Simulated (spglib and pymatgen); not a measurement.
**LuTl(WO4)2 in C2/c**

Space group C2/c (No. 15); a = 10.8298 Å, b = 10.4727 Å, c = 7.4550 Å, α = γ = 90.00°, β = 130.20°

| atom | site | symmetry | x | y | z |
|---|---|---|---|---|---|
| Lu | 4e | 2 | 0.0000 | 0.2236 | 0.2500 |
| Tl | 4e | 2 | 0.0000 | 0.2030 | 0.7500 |
| W | 8f | 1 | 0.1966 | 0.4950 | 0.2213 |
| O | 8f | 1 | 0.3107 | 0.0713 | 0.0569 |
| O | 8f | 1 | 0.2153 | 0.1572 | 0.6156 |
| O | 8f | 1 | 0.0199 | 0.3890 | 0.4627 |
| O | 8f | 1 | 0.1276 | 0.0872 | 0.1915 |

Q: Do the factor-group analysis of the Γ-point phonons.

A: Point group 2/m, 24 atoms in the primitive cell, 72 modes. Γ = 17Ag + 19Bg + 17Au + 19Bu. Acoustic: Au + 2Bu. IR active: 16Au + 17Bu. Raman active: 17Ag + 19Bg. Silent: none. (Labels as in phonopy's character tables, standard setting.)

The structure is the DFT-relaxed one (GGA, GGA+U or r2SCAN) of Materials Project entry mp-1210736. Worked out with spglib and pymatgen to 0.01 Å.
